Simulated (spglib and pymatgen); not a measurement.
# Ho3Si2(SnRh3)3: a form to analyse

This cell was written in a non-standard basis with a shifted origin.

```cif
data_Ho3Rh9Si2Sn3
_chemical_formula_sum 'Ho3 Rh9 Si2 Sn3'
_space_group_name_H-M_alt 'P 1'
_space_group_IT_number 1
_cell_length_a 9.81888
_cell_length_b 3.50368
_cell_length_c 9.81888
_cell_angle_alpha 90.000
_cell_angle_beta 60.000
_cell_angle_gamma 90.000
loop_
_space_group_symop_operation_xyz
  'x, y, z'
loop_
_atom_site_label
_atom_site_type_symbol
_atom_site_fract_x
_atom_site_fract_y
_atom_site_fract_z
_atom_site_occupancy
Ho1 Ho 0.18031 0.02762 0.01558 1
Ho2 Ho 0.58039 0.02762 0.21541 1
Ho3 Ho 0.78022 0.02762 0.61550 1
Rh1 Rh 0.88172 0.52762 0.09816 1
Rh2 Rh 0.99624 0.52762 0.31691 1
Rh3 Rh 0.34577 0.52762 0.45003 1
Rh4 Rh 0.36438 0.52762 0.13284 1
Rh5 Rh 0.18031 0.52762 0.78096 1
Rh6 Rh 0.01484 0.52762 0.61550 1
Rh7 Rh 0.66297 0.52762 0.43143 1
Rh8 Rh 0.69765 0.52762 0.91409 1
Rh9 Rh 0.47890 0.52762 0.79957 1
Si1 Si 0.84697 0.02762 0.28216 1
Si2 Si 0.51364 0.02762 0.94883 1
Sn1 Sn 0.94092 0.02762 0.85488 1
Sn2 Sn 0.18031 0.02762 0.37611 1
Sn3 Sn 0.41969 0.02762 0.61550 1
```

Task: What is the symmetry of this crystal? Give space group, standard cell and sites.

Result: Hexagonal, point group -6m2, Pearson symbol hP17; the primitive cell holds 17 atoms. Sites, in one of the equivalent choices of origin:

Space group P-62m (No. 189); a = b = 9.819 Å, c = 3.504 Å, α = β = 90.00°, γ = 120.00°

```tsv
atom	site	symmetry	x	y	z
Ho	3g	m2m	0.5999	0.5999	0.5000
Si	2d	-6..	0.3333	0.6667	0.5000
Sn	3g	m2m	0.2394	0.2394	0.5000
Rh	6j	m..	0.2986	0.4827	0.0000
Rh	3f	m2m	0.0000	0.1655	0.0000
```

Coordinates from mp-1105133 of the Materials Project (computed, not measured). By spglib and pymatgen, symprec 0.01 Å.
